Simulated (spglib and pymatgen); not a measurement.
Space group P4mm (No. 99); a = b = 3.601 Å, c = 25.430 Å, α = β = γ = 90.00°

```csv
atom,site,symmetry,x,y,z
Ni,2c,2mm.,0.0000,0.5000,0.5004
Ni,2c,2mm.,0.0000,0.5000,0.0000
Ni,2c,2mm.,0.0000,0.5000,0.3625
Ni,2c,2mm.,0.0000,0.5000,0.8609
Ni,2c,2mm.,0.0000,0.5000,0.1392
Ni,2c,2mm.,0.0000,0.5000,0.6392
Ni,1a,4mm,0.0000,0.0000,0.4323
Ni,1b,4mm,0.5000,0.5000,0.9312
Ni,1b,4mm,0.5000,0.5000,0.0687
Ni,1a,4mm,0.0000,0.0000,0.5691
Ni,1b,4mm,0.5000,0.5000,0.2863
Ge,1b,4mm,0.5000,0.5000,0.4297
Ge,1a,4mm,0.0000,0.0000,0.9292
Ge,1a,4mm,0.0000,0.0000,0.0705
Ge,1b,4mm,0.5000,0.5000,0.5701
Se,1a,4mm,0.0000,0.0000,0.2984
Se,1b,4mm,0.5000,0.5000,0.8028
Se,1b,4mm,0.5000,0.5000,0.1966
Se,1a,4mm,0.0000,0.0000,0.6972
```

Generate every atomic position in the conventional cell.

25 atoms, in fractional coordinates:

| atom | x | y | z |
|---|---|---|---|
| Ni | 0.0000 | 0.5000 | 0.5004 |
| Ni | 0.5000 | 0.0000 | 0.5004 |
| Ni | 0.0000 | 0.5000 | 0.0000 |
| Ni | 0.5000 | 0.0000 | 0.0000 |
| Ni | 0.0000 | 0.5000 | 0.3625 |
| Ni | 0.5000 | 0.0000 | 0.3625 |
| Ni | 0.0000 | 0.5000 | 0.8609 |
| Ni | 0.5000 | 0.0000 | 0.8609 |
| Ni | 0.0000 | 0.5000 | 0.1392 |
| Ni | 0.5000 | 0.0000 | 0.1392 |
| Ni | 0.0000 | 0.5000 | 0.6392 |
| Ni | 0.5000 | 0.0000 | 0.6392 |
| Ni | 0.0000 | 0.0000 | 0.4323 |
| Ni | 0.5000 | 0.5000 | 0.9312 |
| Ni | 0.5000 | 0.5000 | 0.0687 |
| Ni | 0.0000 | 0.0000 | 0.5691 |
| Ni | 0.5000 | 0.5000 | 0.2863 |
| Ge | 0.5000 | 0.5000 | 0.4297 |
| Ge | 0.0000 | 0.0000 | 0.9292 |
| Ge | 0.0000 | 0.0000 | 0.0705 |
| Ge | 0.5000 | 0.5000 | 0.5701 |
| Se | 0.0000 | 0.0000 | 0.2984 |
| Se | 0.5000 | 0.5000 | 0.8028 |
| Se | 0.5000 | 0.5000 | 0.1966 |
| Se | 0.0000 | 0.0000 | 0.6972 |

Coordinates from mp-1220298 of the Materials Project (computed, not measured). Worked out with spglib and pymatgen to 0.01 Å.
